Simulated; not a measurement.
# 1T-GeClBr bilayer (like faces together) in a perpendicular field, part 2 of 2

Wanted: the out-of-plane response of the 1T-GeClBr bilayer (like faces together). A positive field points along +c.

Plane-wave DFT, PBE-D3(BJ), built-in PAW (the session's first sound run).

So far. Step 8 (Response, atoms held): The induced dipole is that of a conductor 9.10 Å thick. Step 9 (With spin-orbit coupling, k-mesh 12×12×1): The gap is 2.46 eV, with the valence edge 6.54 eV and the conduction edge 4.08 eV under the upper vacuum level.

## 10. With spin-orbit coupling, k-mesh 12×12×1, field 0.2 V/Å

The same in a field along the normal.

input.yaml

```yaml
crystal:
  lattice:
    - [3.9487471133, 0.0, 0.0]
    - [-1.9743735567, 3.4197153133, 0.0]
    - [0.0, 0.0, 27.1585519829]
  atoms:
    - { symbol: Br, position: [0.6666666667, 0.3333333333, 0.331387329] }
    - { symbol: Ge, position: [0.0, 0.0, 0.3924803313] }
    - { symbol: Cl, position: [0.3333333333, 0.6666666667, 0.4454235036] }
    - { symbol: Br, position: [0.0, 0.0, 0.668612671] }
    - { symbol: Ge, position: [0.3333333333, 0.6666666667, 0.6075261833] }
    - { symbol: Cl, position: [0.6666666667, 0.3333333333, 0.5545855401] }
kpoints:
  mp_grid: { grid: [12, 12, 1] }
  band_path: { path: [[0, 0, 0], [0.12, 0, 0]], npoints: 24 }
hamiltonian:
  xc: pbe
  pseudopotentials: { kind: paw_fr }
magnetization:
  noncollinear: true
  spin_orbit: true
scf:
  occupations: { method: fermi_dirac, width: 0.02585 }
  convergence: { dr2_threshold: 1.0e-09 }
efield:
  axis: 3
  dipole_correction: true
  ramp_position: 0.9595
  ramp_width: 0.081
  amplitude: 0.2
output:
  write_potential: true
  write_density: true
  volumetric_format: npy
```

Command:

```
$ dft run input.yaml --threads 4 --pin off --max-ram 6144MiB --backend cpu --events-out ev --progress --plain --runs-dir out
```

The job ended after 99 s (4 threads of Arm Neoverse V1, shared host; peak memory 2.4 GiB; 6.5 min of CPU time).

This step gave:

```
gap on the k-mesh                  : 2.139 eV
dipole along the normal            : 0.1344 e·Å
gap along the path                 : 2.265 eV
smallest direct gap along the path : 2.542 eV
gap, the smaller of path and mesh  : 2.139 eV
```

The dipole is 0.134 e·Å, and the gap 2.139 eV.

## 11. Spin splitting near the zone centre

This step: plane-wave DFT, PBE, fully relativistic PAW with spin-orbit coupling; spin splitting near the zone centre.

Levels that meet at the zone centre are followed outwards; a split that grows in proportion to k gives the Rashba parameter as ΔE/2k.

This step gave:

```yaml
largest_split_over_2k_that_stays_linear_in_k: 0.8654 eV Å
```

Groups of levels that meet at the zone centre and whose split, tested at two k, grows in proportion to k or stays under 1 meV; groups that fail this test are left out. Spin splitting, by row:

```tsv
level at the first point (eV from the Fermi level)	states	split at k = 0.028 1/A (eV)	split over 2k (eV Å)
-2.401	2	0.0477	0.8654
-2.02	2	0.0155	0.2812
-1.525	2	0.0252	0.4572
1.04	2	0.0047	0.08527
1.414	2	0.0058	0.1052
2.241	2	0.0016	0.02903
2.43	2	0	0
```

## 12. The same run with other settings: scf.n_extra_bands = 8

This step: plane-wave DFT, PBE-D3(BJ), built-in PAW.

A run with a changed input: it repeats the earlier run at 0.1 V/Å with scf.n_extra_bands to 8.

input.yaml, the sections that differ from step 10:

```yaml
kpoints:
  mp_grid: { grid: [18, 18, 1] }
  band_path:
    path: [[0, 0, 0], [0.5, 0, 0], [0.33333333, 0.33333333, 0], [0, 0, 0]]
    npoints: 16
hamiltonian:
  xc: pbe
  dispersion: d3bj
scf:
  occupations: { method: fermi_dirac, width: 0.02585 }
  convergence: { dr2_threshold: 1.0e-10 }
  n_extra_bands: 8
efield:
  axis: 3
  dipole_correction: true
  ramp_position: 0.9595
  ramp_width: 0.081
  amplitude: 0.1
# crystal, output: as in step 10
# magnetization: removed
```

Run time: 28 s. Hardware: 4 threads; peak memory 0.93 GiB; 1.8 min of CPU time.

Numbers from this step:

```
gap on the k-mesh                  : 2.385 eV
dipole along the normal            : 0.06642 e·Å
gap along the path                 : 2.379 eV
smallest direct gap along the path : 2.735 eV
gap, the smaller of path and mesh  : 2.379 eV
```

Electronic bands along the path, in eV, zero at the Fermi level of the run, which the smearing sets inside the gap:

```tsv
point	band 25	band 26	band 27	band 28	band 29	band 30	band 31	band 32
Γ	-2.31	-2.31	-2.02	-1.59	1.15	1.35	2.43	2.43
halfway	-2.69	-2.47	-1.55	-1.33	1.84	2.13	2.90	2.94
M	-2.82	-2.64	-2.03	-1.83	2.07	2.32	3.16	3.39
halfway	-2.91	-2.77	-1.65	-1.46	2.61	2.78	3.06	3.19
K	-2.87	-2.83	-1.47	-1.26	2.88	2.95	3.21	3.25
halfway	-2.88	-2.57	-1.45	-1.24	2.32	2.53	2.64	2.80
Γ	-2.31	-2.31	-2.02	-1.59	1.15	1.35	2.43	2.43
```

```tsv
quantity	this run	earlier run	difference
dipole along the normal (e·Å)	0.06642	0.06642	-1.9e-6
gap along the path (eV)	2.379	2.379	2.0e-6
smallest direct gap along the path (eV)	2.735	2.735	2.0e-6
gap on the k-mesh (eV)	2.385	2.385	1.8e-6
```

Nothing in the table moves by 0.01 in its unit (for the dipole 0.5 % and 5e-5 e·Å).

## 13. A changed input

An input spoilt on purpose, to show how the run answers: it repeats the earlier run at 0.1 V/Å with efield.amplitude from 0.1 to 0 and efield.dipole_correction from true to false, and scf.max_iter set to 100.

input.yaml, as its differences from that of step 12:

```diff
@@ -23,9 +23,9 @@
   convergence: { dr2_threshold: 1.0e-10 }
-  n_extra_bands: 8
+  max_iter: 100
 efield:
   axis: 3
-  dipole_correction: true
+  dipole_correction: false
   ramp_position: 0.9595
   ramp_width: 0.081
-  amplitude: 0.1
+  amplitude: 0
 output:
```

It took 0.03 s on 4 threads; peak memory 0.031 GiB.

The run ended with an error.

The program's message: “Error: invalid value for `efield.amplitude`: is zero with dipole_correction: false — the section would apply nothing; set a non-zero amplitude, enable dipole_correction, or remove the block”

The fault put into the input: a field block that applies nothing.

## 14. What came out

* gap without field: 2.52 eV
* ionisation energy, upper face: 6.60 eV
* electron affinity, upper face: 4.08 eV
* step between the vacuum levels: 0.0204 eV
* equivalent conductor thickness, atoms held: 9.10 Å
* largest split over 2k that stays linear in k at 0.2 V/Å: 0.865 eV Å

In words: The induced dipole equals that of a perfect conductor 9.10 Å thick, while the outer atoms lie 9.16 Å apart; an out-of-plane ε follows only once a thickness t is chosen, by 1 − 1/ε = 9.10 Å / t. The two faces differ: the vacuum level above lies 0.02 eV higher than the one below. The gap goes from 2.52 eV to 1.69 eV at 0.5 V/Å. In a field the lowest empty level of a wide-gap layer can be a state in the vacuum, whose place depends on the cell. With the field reversed the gap is 2.08 eV at -0.3 V/Å. Semilocal functionals give gaps that are too small, and excitons are not included. The field series itself is without spin-orbit coupling.

[Logs are printed without paths, hosts, clocks, repeated set-up lines and the standing remarks that a program may print on its own settings, such as how far it seeks lower states.]

[Hosts, paths, dates, database ids (printed as entryN), source tags and the programs' standing remarks are cut or masked in the printed files.]

[Maps of the electrostatic potential energy from the program leave out the sawtooth potential of an applied field or a dipole correction, so their vacuum need not be flat; planar profiles and work functions include it.]
